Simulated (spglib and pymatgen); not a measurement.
# TbTlS2 in R-3m

Space group R-3m, hexagonal axes (No. 166); a = b = 4.0317 Å, c = 22.4780 Å, α = β = 90.00°, γ = 120.00°

| atom | site | symmetry | x | y | z |
|---|---|---|---|---|---|
| Tb | 3a | -3m | 0.0000 | 0.0000 | 0.0000 |
| Tl | 3b | -3m | 0.0000 | 0.0000 | 0.5000 |
| S | 6c | 3m | 0.0000 | 0.0000 | 0.2670 |

In the conventional cell, repeated periodically, the S atom at (0.0000, 0.0000, 0.2670) of the first cell is replaced by Sc; no atom relaxes.

Q: Give the symmetry of the changed crystal and its independent sites.

A: Trigonal, point group 3m (order 6, from 12), Pearson symbol hP12. (No energy is implied.) Sites in one of the equivalent settings:

Space group P3m1 (No. 156); a = 4.032 Å, b = 4.032 Å, c = 22.478 Å, α = 90.00°, β = 90.00°, γ = 120.00°

| atom | site | symmetry | x | y | z |
|---|---|---|---|---|---|
| Tb | 1a | 3m. | 0.0000 | 0.0000 | 0.0000 |
| Tl | 1c | 3m. | 0.6667 | 0.3333 | 0.8333 |
| S | 1a | 3m. | 0.0000 | 0.0000 | 0.7330 |
| S | 1b | 3m. | 0.3333 | 0.6667 | 0.9336 |
| Tb | 1c | 3m. | 0.6667 | 0.3333 | 0.3333 |
| Tl | 1b | 3m. | 0.3333 | 0.6667 | 0.1667 |
| S | 1c | 3m. | 0.6667 | 0.3333 | 0.0664 |
| Sc | 1a | 3m. | 0.0000 | 0.0000 | 0.2670 |
| Tb | 1b | 3m. | 0.3333 | 0.6667 | 0.6667 |
| Tl | 1a | 3m. | 0.0000 | 0.0000 | 0.5000 |
| S | 1b | 3m. | 0.3333 | 0.6667 | 0.3997 |
| S | 1c | 3m. | 0.6667 | 0.3333 | 0.6003 |

Structure: Materials Project mp-999119, relaxed with DFT. Worked out with spglib and pymatgen to 0.01 Å.
